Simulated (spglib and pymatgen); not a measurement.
Space group Pnma (No. 62); a = 7.6332 Å, b = 5.7601 Å, c = 10.4095 Å, α = 90.00°, β = 90.00°, γ = 90.00°

| atom | site | symmetry | x | y | z |
|---|---|---|---|---|---|
| Be | 4c | .m. | 0.2310 | 0.2500 | 0.4223 |
| Tl | 4c | .m. | 0.0107 | 0.7500 | 0.3035 |
| Tl | 4c | .m. | 0.1674 | 0.2500 | 0.0861 |
| F | 4c | .m. | 0.0281 | 0.2500 | 0.4169 |
| F | 4c | .m. | 0.2006 | 0.7500 | 0.0647 |
| F | 8d | 1 | 0.3061 | 0.0280 | 0.3571 |

Q: With the formal charges Be +2, Tl +1, F -1, give the electrostatic site potentials and the Ewald energy per formula unit.

A: Ewald energy -59.49 eV per BeTl2F4 (-5740 kJ/mol). Potentials: Be (4c) -25.87 V, Tl (4c at 0.011, 0.750, 0.303) -9.30 V, Tl (4c at 0.167, 0.250, 0.086) -8.54 V, F (4c at 0.028, 0.250, 0.417) 12.35 V, F (4c at 0.201, 0.750, 0.065) 12.37 V, F (8d) 12.34 V (zero of potential: the cell average). This is the point-charge term alone, without repulsion, polarisation or covalency.

Coordinates from mp-3733 of the Materials Project (computed, not measured). Worked out with spglib and pymatgen to 0.01 Å.
